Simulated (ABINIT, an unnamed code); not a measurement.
An unnamed-code input for a self-consistent single point of ZrTi (P1, 2 atoms in the cell) (DFT, LDA (PW92), plane waves, PAW files made with PBE):

Input for the unnamed code:
```yaml
crystal:
  lattice:
    - [3.11193000, 0.00000000, 0.00000000]
    - [0.00000000, 3.11193000, 0.00000000]
    - [0.00000000, 0.00000000, 4.19777000]
  atoms:
    - { symbol: Zr, position: [0.50218000, 0.50043300, 0.51664000] }
    - { symbol: Ti, position: [-0.00218000, -0.00043300, -0.01664000] }
kpoints:
  mp_grid:
    grid: [8, 8, 6]
hamiltonian:
  xc: lda
  pseudopotentials:
    paw: { folder: ./paw }
    kind: paw
scf:
  occupations:
    method: gaussian
    width: 0.0073 Ry
output:
  forces: true
  eigenvalues: true
  stress: true
```

Task: Write the same calculation as an input for ABINIT.

Result: One input that does it (others would too):

```
# ZrTi, PseudoDojo nc-sr-04 LDA standard
pp_dirpath "./"
pseudos "Zr.upf, Ti.upf"
acell 3.1119300000 3.1119300000 4.1977700000 Angstrom
rprim
         1.0000000000    0.0000000000    0.0000000000
         0.0000000000    1.0000000000    0.0000000000
         0.0000000000    0.0000000000    1.0000000000
natom 2
ntypat 2
znucl 40 22
typat 1 2
xcart
         2.9531676255    2.9428940506    4.0983168740
         5.8678755030    5.8781490779    7.8006365772
ecut 42
ixc 7
occopt 7
tsmear 0.00367493
nband 17
kptopt 1
ngkpt 8 8 6
nshiftk 1
shiftk 0 0 0
nstep 50
tolvrs 1.0e-10
prtwf 0
prtden 0
enunit 1
```

Basis settings and potentials, where a program has them, do not carry over. This input uses DFT, LDA (PW92), plane waves, norm-conserving pseudopotentials (PseudoDojo nc-sr-04 LDA standard). LDA parametrisations can differ slightly between programs. The width in Ry is rounded to four decimals.

The starting cell comes from a database of computed structures (which also holds hypothetical and non-ambient phases and stackings), without a prior relaxation at this level. Its atoms were displaced at random from the sites of space group no. 123.
